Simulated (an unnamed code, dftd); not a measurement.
System: Ge2H5, charge 0, doublet. Ge2H5 (SMILES [GeH2][GeH3], doublet).
B3LYP-D3(BJ)/def2-TZVP minimum from the unnamed code:
```
Ge
H 1 1.5381
H 1 1.5381 2 108.92
H 1 1.5431 2 108.64 3 118.17
Ge 1 2.4404 2 109.41 4 122.28
H 5 1.5482 1 112.71 2 178.13
H 5 1.5482 6 108.32 1 -125.41
```
Charge 0, spin multiplicity 2.

Wanted: atomisation energy (electronic, to ground-state atoms), in kJ/mol. UHF or UKS for unpaired electrons; spin-orbit terms are left out. Cores are frozen in correlated methods (noble-gas shells, and filled d and f shells in the p block). No relativity. CBS(X,Y): correlation extrapolated as X^-3, Hartree-Fock from the larger set. A bracket is a step between two methods taken in the basis named. Double hybrids freeze cores in their MP2 part. Where a partner has so few electrons that a lower coupled-cluster level is exact, that level stands in.

| level | program | atomisation energy (kJ/mol) | difference against the last row |
|---|---|---|---|
| B3LYP-D3(BJ)/def2-TZVPD | unnamed code + dftd3 | 1665.8 | 2.1 |
| PBE0-D3(BJ)/def2-TZVPD | unnamed code + dftd3 | 1646.0 | -17.7 |
| PBE0-D4/def2-TZVPD | unnamed code + dftd4 | 1645.1 | -18.6 |
| B2PLYP-D3(BJ)/def2-TZVPD | unnamed code + dftd3 | 1633.1 | -30.6 |
| B2PLYP/def2-TZVPD | unnamed code | 1621.7 | -42.0 |
| B2GP-PLYP-D4/def2-TZVPD | unnamed code + dftd4 | 1623.0 | -40.7 |
| MP2/cc-pVDZ | unnamed code | 1493.1 | -170.6 |
| CCSDT(Q)/cc-pVDZ | unnamed code | 1539.4 | -124.3 |
| CCSDT(Q)/cc-pVTZ | unnamed code | 1619.9 | -43.8 |
| CCSD(T)/CBS(cc-pVTZ,cc-pVQZ) + [CCSDT(Q) - CCSD(T)]/cc-pVTZ | unnamed code | 1663.7 | 0.0 |
